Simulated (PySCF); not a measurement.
A run for PySCF: U-HF/6-31G* on C2H2 (SMILES [C]=C), a point of a bond scan (R = 1.087 Å).

```python
from pyscf import gto, scf, dft, mp
from pyscf.data.elements import chemcore

mol = gto.M(
    atom='''
    C    -0.43460283    0.06538918    0.17880893
    C     0.74775427   -0.11250512   -0.30764904
    H    -0.60153412    0.79282347    0.96960983
    H    -1.27737453   -0.51012788   -0.19656920
    ''',
    basis='6-31g*',
    cart=True,
    charge=0, spin=0, verbose=3, max_memory=1800)
mf = scf.UHF(mol)
mf.conv_tol = 1e-8
mf.max_cycle = 100
mf.init_guess_breaksym = True
mf.kernel()
if not mf.converged:
    mf = mf.newton().run(mf.mo_coeff, mf.mo_occ)
for _ in range(4):
    mo, _, stable, _ = mf.stability(return_status=True)
    if stable:
        break
    mf.kernel(mf.make_rdm1(mo, mf.mo_occ))
```

### Question
What total energy does the run end on?

### Answer
-76.7641 hartree. Its determinant has ⟨S²⟩ = 0.17, a mixture of spin states.
